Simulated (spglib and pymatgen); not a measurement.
Space group Pmn2₁ (No. 31); a = 7.2850 Å, b = 6.3964 Å, c = 6.1002 Å, α = 90.00°, β = 90.00°, γ = 90.00°

```tsv
atom	site	symmetry	x	y	z
Zn	2a	m..	0.0000	0.3497	0.8437
Si	2a	m..	0.0000	0.6705	0.3452
Cu	4b	1	0.2472	0.1720	0.3337
S	2a	m..	0.0000	0.3558	0.4613
S	4b	1	0.2624	0.1659	0.9631
S	2a	m..	0.5000	0.3191	0.4942
```

Task: How many optical modes are there at Γ, of which symmetry, and which show in IR and Raman spectra?

Result: Point group mm2, 16 atoms in the primitive cell, 48 modes. Γ = 14A1 + 10A2 + 10B1 + 14B2. Acoustic: A1 + B1 + B2. IR active: 13A1 + 9B1 + 13B2. Raman active: 13A1 + 10A2 + 9B1 + 13B2. Silent: none. (Labels as in phonopy's character tables, standard setting.)

Structure: Materials Project mp-977414, relaxed with DFT. Worked out with spglib and pymatgen to 0.01 Å.
